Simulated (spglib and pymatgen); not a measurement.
An unreduced description of a crystal follows.

```cif
data_Ge6PdYb2
_chemical_formula_sum 'Ge6 Pd1 Yb2'
_space_group_name_H-M_alt 'P 1'
_space_group_IT_number 1
_cell_length_a 11.47606
_cell_length_b 22.99963
_cell_length_c 4.21471
_cell_angle_alpha 100.559
_cell_angle_beta 90.000
_cell_angle_gamma 14.438
loop_
_space_group_symop_operation_xyz
  'x, y, z'
loop_
_atom_site_label
_atom_site_type_symbol
_atom_site_fract_x
_atom_site_fract_y
_atom_site_fract_z
_atom_site_occupancy
Ge1 Ge 0.11621 0.66932 0.71483 1
Ge2 Ge 0.11621 0.31492 0.36043 1
Ge3 Ge 0.11621 0.82002 0.36553 1
Ge4 Ge 0.11621 0.10292 0.14843 1
Ge5 Ge 0.11621 0.93012 0.47563 1
Ge6 Ge 0.11621 0.42572 0.47123 1
Pd1 Pd 0.11621 0.99432 0.03983 1
Yb1 Yb 0.11621 0.21222 0.75773 1
Yb2 Yb 0.11621 0.54872 0.09423 1
```

**Question.** What is the symmetry of this crystal? Give space group, standard cell and sites.

**Answer.** Orthorhombic, point group mm2, Pearson symbol oS18; the primitive cell holds 9 atoms. Sites, in one of the equivalent choices of origin:

Space group Amm2 (No. 38); a = 4.215 Å, b = 3.947 Å, c = 22.610 Å, α = 90.00°, β = 90.00°, γ = 90.00°

| atom | site | symmetry | x | y | z |
|---|---|---|---|---|---|
| Yb | 2a | mm2 | 0.0000 | 0.0000 | 0.9967 |
| Yb | 2a | mm2 | 0.0000 | 0.0000 | 0.6602 |
| Ge | 2a | mm2 | 0.0000 | 0.0000 | 0.2788 |
| Ge | 2a | mm2 | 0.0000 | 0.0000 | 0.3889 |
| Ge | 2b | mm2 | 0.5000 | 0.5000 | 0.0396 |
| Ge | 2b | mm2 | 0.5000 | 0.5000 | 0.6060 |
| Ge | 2b | mm2 | 0.5000 | 0.5000 | 0.3940 |
| Ge | 2b | mm2 | 0.5000 | 0.5000 | 0.2832 |
| Pd | 2b | mm2 | 0.5000 | 0.5000 | 0.7146 |

Structure: Materials Project mp-1087231, relaxed with DFT. Analysis: spglib and pymatgen, 0.01 Å.
